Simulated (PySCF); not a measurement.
GeH4Se2. Atoms are numbered in the order given.

```xyz
7

Ge     0.0000     0.0000     0.8763
Se    -1.9584    -0.0265    -0.4298
Se     1.9584     0.0265    -0.4298
H     -0.0983    -1.2681     1.7403
H      0.0983     1.2681     1.7403
H     -1.5767     1.1991    -1.1482
H      1.5767    -1.1991    -1.1482
```
Charge 0, spin multiplicity 1.

The structure is a stationary point at PBE0-D3(BJ)/def2-SVP. This is a generated structure with no PubChem entry under its InChIKey; it may be hypothetical. Other conformers were not sampled.

All values below come from PySCF with TDDFT-PBE/def2-SVPD.

Vertical excitations. Gas-phase values at a fixed geometry. State labels are in the subgroup C2.

```json
[
 {"state": "S1", "symmetry": "B", "energy (eV)": "4.08", "λ (nm)": "304", "f": "0.022", "main pairs": "HOMO→LUMO 97 %"},
 {"state": "S2", "symmetry": "A", "energy (eV)": "4.31", "λ (nm)": "288", "f": "0.003", "main pairs": "HOMO−1→LUMO 99 %"},
 {"state": "S3", "symmetry": "A", "energy (eV)": "4.95", "λ (nm)": "250", "f": "0.006", "main pairs": "HOMO→LUMO+2 95 %"},
 {"state": "S4", "symmetry": "B", "energy (eV)": "4.95", "λ (nm)": "250", "f": "0.067", "main pairs": "HOMO→LUMO+1 96 %"},
 {"state": "S5", "symmetry": "A", "energy (eV)": "5.23", "λ (nm)": "237", "f": "0.023", "main pairs": "HOMO−1→LUMO+1 93 %"},
 {"state": "S6", "symmetry": "B", "energy (eV)": "5.31", "λ (nm)": "234", "f": "0.010", "main pairs": "HOMO−1→LUMO+2 94 %"},
 {"state": "S7", "symmetry": "A", "energy (eV)": "5.47", "λ (nm)": "227", "f": "0.003", "main pairs": "HOMO→LUMO+3 97 %"},
 {"state": "S8", "symmetry": "B", "energy (eV)": "5.76", "λ (nm)": "215", "f": "0.006", "main pairs": "HOMO−1→LUMO+3 60 %, HOMO→LUMO+4 29 %, HOMO−2→LUMO 11 %"},
 {"state": "S9", "symmetry": "B", "energy (eV)": "5.82", "λ (nm)": "213", "f": "0.000", "main pairs": "HOMO→LUMO+4 67 %, HOMO−1→LUMO+3 32 %"},
 {"state": "S10", "symmetry": "A", "energy (eV)": "6.08", "λ (nm)": "204", "f": "0.000", "main pairs": "HOMO→LUMO+5 59 %, HOMO−1→LUMO+4 41 %"},
 {"state": "T1", "symmetry": "B", "energy (eV)": "3.68", "λ (nm)": "336", "f": "0", "main pairs": "HOMO→LUMO 99 %"},
 {"state": "T2", "symmetry": "A", "energy (eV)": "4.04", "λ (nm)": "307", "f": "0", "main pairs": "HOMO−1→LUMO 99 %"},
 {"state": "T3", "symmetry": "B", "energy (eV)": "4.66", "λ (nm)": "266", "f": "0", "main pairs": "HOMO→LUMO+1 96 %"},
 {"state": "T4", "symmetry": "A", "energy (eV)": "4.70", "λ (nm)": "264", "f": "0", "main pairs": "HOMO→LUMO+2 96 %"}
]
```
Triplets are in the Tamm–Dancoff approximation, which puts them higher than full response would, so one can lie above its singlet here.
